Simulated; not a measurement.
Eight cases of bond dissociation energy of first-row species (electronic energies, kcal/mol), geometries: B3LYP-D3(BJ)/def2-TZVP. Functionals by the program in def2-TZVPD; columns hold the difference against the high level (AFQMC by cisd_afqmc): A = CCSD(T)/CBS(cc-pVQZ,cc-pV5Z) + [CCSDT(Q) - CCSD(T)]/cc-pVDZ + core + X2C; B = CCSD(T)/CBS(cc-pVQZ,cc-pV5Z) + [CCSDT(Q) - CCSD(T)]/cc-pVTZ + core + X2C; C = CCSD(T)/CBS(cc-pVTZ,cc-pVQZ) + [CCSDT(Q) - CCSD(T)]/cc-pVDZ + core + X2C. The cases were drawn at random from those of this class that have a high level and all functionals, leaving out states under which another spin lies or may lie. Left out are anions, K, Ca, elements past Kr, ionisation of Li, Na and Mg, pi-pi* triplets of linear molecules and other triplets made from a closed-shell parent. Runs that doubt their state, and full CI more than 15 mEh from coupled cluster, are set aside; a case stays where another high level and all functionals remain. AFQMC serves as high level only in triple zeta or larger, with a steady walk, a bar under 0.8 kcal/mol and agreement with other high levels or trials where they ran; where none ran, an unstable determinant or (outside 3d species) a high T1 diagnostic also bars it, so strongly correlated cases are thinned. No case was kept or dropped by the size of a functional's miss. Each difference is the functional minus the high level; affinities count positive where energy is released, gaps as the second state minus the first. UHF or UKS for unpaired electrons; spin-orbit terms are left out. CBS(X,Y): correlation extrapolated as X^-3, Hartree-Fock from the larger set (Q,5: extrapolated as (X+1)exp(-9√X)). A bracket is a step between two methods taken in the basis named. The functionals are non-relativistic, so their misses hold any scalar relativity. 'core' is core correlation in cc-pwCVTZ, 'X2C' scalar relativity in cc-pVTZ-DK, both at CCSD(T). Where a partner has so few electrons that a lower coupled-cluster level is exact, that level stands in. The restricted determinant of C3H3N (C=CC#N, singlet) is unstable towards broken spin symmetry in at least one set run. The UHF reference of C2H3 ([CH]=C, doublet) is spin-contaminated (<S^2> up to 0.19 over the pure value in the sets run). The UHF reference of C2H ([C]#C, doublet) is spin-contaminated (<S^2> up to 0.36 over the pure value in the sets run). The UHF reference of CH2N (C=[N], doublet) is spin-contaminated (<S^2> up to 0.18 over the pure value in the sets run). The UHF reference of C3H2N (C=[C]C#N, doublet) is spin-contaminated (<S^2> up to 0.63 over the pure value in the sets run).

| case | level | value |
|---|---|---|
| C2H4 (SMILES C=C) → C2H3 (SMILES [CH]=C, doublet) + H (doublet) | B | 118.0 |
| C5H6 (SMILES C#CC1CC1) → C2H (SMILES C#[C], doublet) + C3H5 (SMILES [CH]1CC1, doublet) | C | 139.3 |
| C2H5N (SMILES C=NC) → CH3 (SMILES [CH3], doublet) + CH2N (SMILES [N]=C, doublet) | A | 79.4 |
| CH5N (methanamine, SMILES CN) → CH4N (SMILES [CH2]N, doublet) + H (doublet) | A | 100.1 |
| CH2F2 (SMILES FCF) → CH2F (SMILES [CH2]F, doublet) + F (doublet) | B | 123.7 |
| C3H6O (SMILES C(C)C=O) → C2H5 (SMILES [CH2]C, doublet) + CHO (SMILES [CH]=O, doublet) | C | 89.8 |
| C2H6 (SMILES CC) → C2H5 (SMILES [CH2]C, doublet) + H (doublet) | A | 109.0 |
| C3H3N (SMILES C=CC#N) → C3H2N (SMILES C=[C]C#N, doublet) + H (doublet) | C | 114.7 |

**Question.** Predict the difference of PBE, B3LYP, CAM-B3LYP for each case and sum up.

**Answer.** 
| case | PBE | B3LYP | CAM-B3LYP |
|---|---|---|---|
| C2H4 (SMILES C=C) → C2H3 (SMILES [CH]=C, doublet) + H (doublet) | -4.5 | -2.3 | -1.6 |
| C5H6 (SMILES C#CC1CC1) → C2H (SMILES C#[C], doublet) + C3H5 (SMILES [CH]1CC1, doublet) | -0.7 | -4.0 | -1.5 |
| C2H5N (SMILES C=NC) → CH3 (SMILES [CH3], doublet) + CH2N (SMILES [N]=C, doublet) | -0.4 | -6.2 | -4.1 |
| CH5N (methanamine, SMILES CN) → CH4N (SMILES [CH2]N, doublet) + H (doublet) | -5.6 | -3.6 | -3.0 |
| CH2F2 (SMILES FCF) → CH2F (SMILES [CH2]F, doublet) + F (doublet) | 1.9 | -4.9 | -2.3 |
| C3H6O (SMILES C(C)C=O) → C2H5 (SMILES [CH2]C, doublet) + CHO (SMILES [CH]=O, doublet) | -3.8 | -7.7 | -5.0 |
| C2H6 (SMILES CC) → C2H5 (SMILES [CH2]C, doublet) + H (doublet) | -4.3 | -2.8 | -2.2 |
| C3H3N (SMILES C=CC#N) → C3H2N (SMILES C=[C]C#N, doublet) + H (doublet) | -10.6 | -6.8 | -4.2 |
PBE: mean -3.5, mean absolute 4.0, median absolute 4.0, largest -10.6; B3LYP: mean -4.8, mean absolute 4.8, median absolute 4.5, largest -7.7; CAM-B3LYP: mean -3.0, mean absolute 3.0, median absolute 2.6, largest -5.0 kcal/mol. PBE lies above in 1 and below in 7 of the eight.
